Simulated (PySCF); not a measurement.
Gas-phase reaction: TiOCl₂ + 2 HCl ⇌ TiCl₄.H₂O. Level: PBE0/def2-TZVP; standard pressure 1 bar.

Method: PySCF energies plus ideal-gas RRHO corrections (1 bar). S°(298 K) at PBE0/def2-TZVP differs from the NASA 1993 table for TiOCl₂ (+10 J/mol/K); whether the harmonic model or the table's entry is off was not settled. All species are closed-shell singlets. Adducts (TiCl₄.H₂O) have no counterpoise correction, and HF, PBE, BLYP, B3LYP and PBE0 lack dispersion. TiCl₄.H₂O: computed as isolated molecules; such fragments, hydroxides, amides, oligomers or adducts are transient or little studied in the gas. The harmonic model lacks anharmonicity and excited electronic states, which grow with temperature; levels with a mode under 35 cm⁻¹ are left out. Soft modes under 120 cm⁻¹ make the harmonic entropy rough for TiOCl₂, TiCl₄.H₂O.

| T (K) | 1000/T (1/K) | log10 K |
|---|---|---|
| 500 | 2.0000 | 12.35 |
| 600 | 1.6667 | 7.95 |
| 800 | 1.2500 | 2.50 |
| 1000 | 1.0000 | ? |
| 1200 | 0.8333 | -2.83 |
| 1400 | 0.7143 | -4.31 |

Task: Fit log10 K = a + b·(1000/T) to the five rows, get the mean ΔH° and ΔS°, and predict log10 K at 1000 K.

Result: Means: 1000/T = 1.2929, log10 K = 3.132. Sums of products about the means: Sxy = 15.39221, Sxx = 1.187567, so b = Sxy/Sxx = 12.96 and a = 3.132 − (12.96)×1.2929 = -13.62.
ΔH° = −R ln 10 × 1000 K × b = −19.145 × (12.96) = -248 kJ; ΔS° = R ln 10 × a = -261 J/K. The run's own values go from -254 kJ and -271 J/K at 500 K to -236 kJ and -251 J/K at 1400 K.
Prediction at 1000 K: -13.62 + (12.96)×1.0000 = -0.66. The computed value is -0.72, 0.06 from the line.
For scale, ΔH°(298 K) is -257 kJ at this level, -260 kJ at ωB97M-V/def2-TZVP†, and runs from -463 to -194 kJ over the 18 levels computed († marks an energy on the PBE0/def2-TZVP geometry).
